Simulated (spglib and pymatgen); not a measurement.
# MoF3: a form to analyse

This cell was written in a non-standard basis with a shifted origin.

```cif
data_F6Mo2
_chemical_formula_sum 'F6 Mo2'
_space_group_name_H-M_alt 'P 1'
_space_group_IT_number 1
_cell_length_a 5.67073
_cell_length_b 5.14322
_cell_length_c 14.49331
_cell_angle_alpha 90.000
_cell_angle_beta 148.423
_cell_angle_gamma 63.032
loop_
_space_group_symop_operation_xyz
  'x, y, z'
loop_
_atom_site_label
_atom_site_type_symbol
_atom_site_fract_x
_atom_site_fract_y
_atom_site_fract_z
_atom_site_occupancy
F1 F 0.77769 0.05563 0.93590 1
F2 F 0.72065 0.76032 0.08356 1
F3 F 0.66362 0.76032 0.73121 1
F4 F 0.77769 0.70328 0.43590 1
F5 F 0.66362 0.11266 0.23121 1
F6 F 0.72065 0.05563 0.58356 1
Mo1 Mo 0.72065 0.40797 0.33356 1
Mo2 Mo 0.72065 0.40797 0.83356 1
```

Q: Find the space group, the conventional cell and the occupied Wyckoff positions.

A: Trigonal, point group -3m, Pearson symbol hR8; the primitive cell holds 8 atoms. Sites, in one of the equivalent choices of origin:

Space group R-3c, hexagonal axes (No. 167); a = b = 5.1432 Å, c = 14.4933 Å, α = β = 90.00°, γ = 120.00°

```tsv
atom	site	symmetry	x	y	z
Mo	6b	-3.	0.0000	0.0000	0.0000
F	18e	.2	0.3523	0.3523	0.2500
```

Structure: Materials Project mp-557539, relaxed with DFT. Worked out with spglib and pymatgen to 0.01 Å.
